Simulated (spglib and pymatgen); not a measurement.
Space group Pbcn (No. 60); a = 12.059 Å, b = 4.342 Å, c = 6.523 Å, α = β = γ = 90.00°

| atom | site | symmetry | x | y | z |
|---|---|---|---|---|---|
| Eu | 4c | .2. | 0.0000 | 0.2633 | 0.2500 |
| B | 8d | 1 | 0.3057 | 0.3286 | 0.1254 |
| O | 8d | 1 | 0.4091 | 0.2331 | 0.0943 |
| O | 8d | 1 | 0.2112 | 0.1479 | 0.1454 |

Task: Expand the sites to the full conventional cell.

Result: 28 atoms, in fractional coordinates:

| atom | x | y | z |
|---|---|---|---|
| Eu | 0.0000 | 0.2633 | 0.2500 |
| Eu | 0.0000 | 0.7367 | 0.7500 |
| Eu | 0.5000 | 0.2367 | 0.7500 |
| Eu | 0.5000 | 0.7633 | 0.2500 |
| B | 0.1943 | 0.1714 | 0.6254 |
| B | 0.1943 | 0.8286 | 0.1254 |
| B | 0.3057 | 0.3286 | 0.1254 |
| B | 0.3057 | 0.6714 | 0.6254 |
| B | 0.6943 | 0.3286 | 0.3746 |
| B | 0.6943 | 0.6714 | 0.8746 |
| B | 0.8057 | 0.1714 | 0.8746 |
| B | 0.8057 | 0.8286 | 0.3746 |
| O | 0.0909 | 0.2669 | 0.5943 |
| O | 0.0909 | 0.7331 | 0.0943 |
| O | 0.4091 | 0.2331 | 0.0943 |
| O | 0.4091 | 0.7669 | 0.5943 |
| O | 0.5909 | 0.2331 | 0.4057 |
| O | 0.5909 | 0.7669 | 0.9057 |
| O | 0.9091 | 0.2669 | 0.9057 |
| O | 0.9091 | 0.7331 | 0.4057 |
| O | 0.2112 | 0.1479 | 0.1454 |
| O | 0.2112 | 0.8521 | 0.6454 |
| O | 0.2888 | 0.3521 | 0.6454 |
| O | 0.2888 | 0.6479 | 0.1454 |
| O | 0.7112 | 0.3521 | 0.8546 |
| O | 0.7112 | 0.6479 | 0.3546 |
| O | 0.7888 | 0.1479 | 0.3546 |
| O | 0.7888 | 0.8521 | 0.8546 |

Structure: Materials Project mp-540879, relaxed with DFT. By spglib and pymatgen, symprec 0.01 Å.
